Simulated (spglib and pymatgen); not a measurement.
Space group Pnma (No. 62); a = 7.0108 Å, b = 4.6857 Å, c = 8.6271 Å, α = 90.00°, β = 90.00°, γ = 90.00°

```csv
atom,site,symmetry,x,y,z
Tm,4c,.m.,0.1435,0.7500,0.4203
Tm,4c,.m.,0.4899,0.2500,0.3328
Pt,4c,.m.,0.2406,0.7500,0.0940
```

In the conventional cell, repeated periodically, the Tm atom at (0.1435, 0.7500, 0.4203) of the first cell is removed; no atom relaxes.

Problem. Give the symmetry of the changed crystal and its independent sites.

Solution. Monoclinic, point group m (order 2, from 8), Pearson symbol mP11. Geometry alone; nothing is said of energy. Sites in one of the equivalent settings:

Space group Pm (No. 6); a = 7.011 Å, b = 4.686 Å, c = 8.627 Å, α = 90.00°, β = 90.00°, γ = 90.00°

```
atom  site  symmetry       x       y       z
----  ----  --------  ------  ------  ------
Tm      1a         m  0.3565  0.0000  0.9203
Tm      1b         m  0.6435  0.5000  0.0797
Tm      1a         m  0.8565  0.0000  0.5797
Tm      1a         m  0.4899  0.0000  0.3328
Tm      1b         m  0.5101  0.5000  0.6672
Tm      1b         m  0.0101  0.5000  0.8328
Tm      1a         m  0.9899  0.0000  0.1672
Pt      1a         m  0.7594  0.0000  0.9060
Pt      1b         m  0.2406  0.5000  0.0940
Pt      1b         m  0.7406  0.5000  0.4060
Pt      1a         m  0.2594  0.0000  0.5940
```

Coordinates from mp-1102133 of the Materials Project (computed, not measured). By spglib and pymatgen, symprec 0.01 Å.
